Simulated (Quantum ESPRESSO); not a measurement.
Quantum ESPRESSO run on the (001) slab of NaBr (cut from a parent of space group no. 225; 4 atoms in the cell): self-consistent single point.

Computed with PBE, GBRV 1.5 ultrasoft (PBE) pseudopotentials (plane waves; Quantum ESPRESSO).

The change in words: vacuum of 13.0 angstrom (first run: 14 Å); assume_isolated: default → 2D. Reference geometry:
```yaml
crystal:
  lattice:
    - [4.20032, 0.00000, 0.00000]
    - [-4.20032, 4.20032, 0.00000]
    - [0.00000, 0.00000, 16.96999]
  atoms:
    - { symbol: Br, position: [0.00000, 0.50000, 0.58751] }
    - { symbol: Br, position: [0.00000, 0.00000, 0.41249] }
    - { symbol: Na, position: [0.00000, 0.00000, 0.58751] }
    - { symbol: Na, position: [0.00000, 0.50000, 0.41249] }
```

Reference input (self-consistent single point, DFT, PBE, plane waves, GBRV 1.5 ultrasoft (PBE) pseudopotentials): ecutwfc = 40 Ry; ecutrho = 200 Ry; occupations = smearing; smearing = fd; degauss = 0.00147 Ry; potentials = {Br: br_pbe_v1.4.uspp.F.UPF, Na: na_pbe_v1.5.uspp.F.UPF}; K_POINTS = automatic 4 4 1 0 0 0; conv_thr = 1e-09 Ry; mixing_beta = 0.4. This run's input differs from it in these lines:

```diff
@@ -17,2 +17,3 @@
    degauss = 0.00147
+   assume_isolated = '2D'
 /
@@ -26,6 +27,6 @@
 ATOMIC_POSITIONS {angstrom}
-Br   -2.1001600000    2.1001600000    9.9699867399
-Br    0.0000000000    0.0000000000    7.0000012601
-Na    0.0000000000    0.0000000000    9.9699867399
-Na   -2.1001600000    2.1001600000    7.0000012601
+Br    2.1001600000    2.1001600000    1.4849995783
+Br    0.0000000000    0.0000000000   -1.4849995783
+Na    0.0000000000    0.0000000000    1.4849995783
+Na    2.1001600000    2.1001600000   -1.4849995783
 K_POINTS {automatic}
@@ -35,3 +36,3 @@
   -4.2003200000     4.2003200000     0.0000000000
-   0.0000000000     0.0000000000    16.9699880000
+   0.0000000000     0.0000000000    15.9399710000
```

The program printed (abridged):

```
     Self-consistent Calculation

     iteration #  1     ecut=    40.00 Ry     beta= 0.40

     Threshold (ethr) on eigenvalues was too large:
     Diagonalizing with lowered threshold

     negative rho (up, down):  2.351E-04 0.000E+00

     total energy              =    -284.81498929 Ry
     estimated scf accuracy    <       0.11716298 Ry

     iteration #  2     ecut=    40.00 Ry     beta= 0.40

     negative rho (up, down):  1.396E-04 0.000E+00

     total energy              =    -284.82771363 Ry
     estimated scf accuracy    <       0.01150345 Ry

     iteration #  3     ecut=    40.00 Ry     beta= 0.40

     negative rho (up, down):  1.066E-04 0.000E+00

     total energy              =    -284.82909860 Ry
     estimated scf accuracy    <       0.00214203 Ry

   [... 5 blocks of this kind left out ...]

     iteration #  9     ecut=    40.00 Ry     beta= 0.40

     negative rho (up, down):  1.585E-05 0.000E+00

     total energy              =    -284.82926473 Ry
     estimated scf accuracy    <          5.2E-09 Ry

     iteration # 10     ecut=    40.00 Ry     beta= 0.40

     negative rho (up, down):  1.833E-05 0.000E+00
     End of self-consistent calculation

     the Fermi energy is    -5.0930 ev

!    total energy              =    -284.82926474 Ry
     estimated scf accuracy    <          4.9E-10 Ry
     smearing contrib. (-TS)   =       0.00000000 Ry
     internal energy E=F+TS    =    -284.82926474 Ry

     convergence has been achieved in  10 iterations

     negative rho (up, down):  1.833E-05 0.000E+00

     Forces acting on atoms (cartesian axes, Ry/au):

     atom    1 type  1   force =     0.00000000   -0.00000000    0.00799713
     atom    2 type  1   force =     0.00000000    0.00000000   -0.00799713
     atom    3 type  2   force =     0.00000000    0.00000000   -0.00494483
     atom    4 type  2   force =     0.00000000    0.00000000    0.00494483

     Total force =     0.013297     Total SCF correction =     0.000037

     negative rho (up, down):  1.833E-05 0.000E+00
          total   stress  (Ry/bohr**3)                   (kbar)     P=       -0.29
  -0.00000810   0.00000000   0.00000000           -1.19        0.00        0.00
   0.00000000  -0.00000810  -0.00000000            0.00       -1.19       -0.00
   0.00000000  -0.00000000   0.00001030            0.00       -0.00        1.52

   JOB DONE.
```

The run converged in 10 iterations. Against the reference run the free energy hardly moves (within 1 meV/atom), the largest force moves little (0.210 to 0.206 eV/Å) and the gap on the mesh goes from 4.242 to 4.305 eV.

The starting cell has typed, rounded lattice constants, without a prior relaxation at this level. The slab is cut from that crystal, and its faces are unrelaxed. Its lattice was rescaled by up to half a per cent. Spin polarisation is off, though cut faces can carry moments; a gap of a slab can lie between surface states.

Cost on one core of a shared machine: roughly 50 s.
